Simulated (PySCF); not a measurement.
Gas-phase reaction: 2 SiHCl + 2 H → SiH4 + SiCl2

Computed with PySCF (xtb for GFN2) and rigid-rotor harmonic-oscillator thermochemistry at 1 bar. † marks an energy on the PBE0/def2-TZVP geometry and frequencies; other levels use their own. Open shells (unrestricted): H (multiplicity 2); the rest are closed-shell singlets. GFN2 has no spin-polarisation term. SiHCl: computed as isolated molecules; such fragments, hydroxides, amides, oligomers or adducts are transient or little studied in the gas. The harmonic model lacks anharmonicity and excited electronic states, which grow with temperature; levels with a mode under 35 cm⁻¹ are left out.

ΔH° and ΔS° at 298 K: GFN2-xTB -754 kJ, -244 J/K; HF/def2-TZVP† -581 kJ, -246 J/K; M06-2X/def2-TZVP† -676 kJ, -246 J/K; PBE/def2-SVP -670 kJ, -245 J/K.

### Question
With the heat capacities included, give log10 K (1 bar) at 500, 1000, 1200, 1600, 1800 K from GFN2-xTB, HF/def2-TZVP†, M06-2X/def2-TZVP†, PBE/def2-SVP.

### Answer
| T (K) | GFN2-xTB | HF/def2-TZVP† | M06-2X/def2-TZVP† | PBE/def2-SVP |
|---|---|---|---|---|
| 500 | 65.9 | 47.7 | 57.7 | 57.1 |
| 1000 | 26.2 | 16.9 | 21.9 | 21.7 |
| 1200 | 19.5 | 11.8 | 16.0 | 15.7 |
| 1600 | 11.2 | 5.3 | 8.5 | 8.3 |
| 1800 | 8.4 | 3.2 | 6.0 | 5.8 |
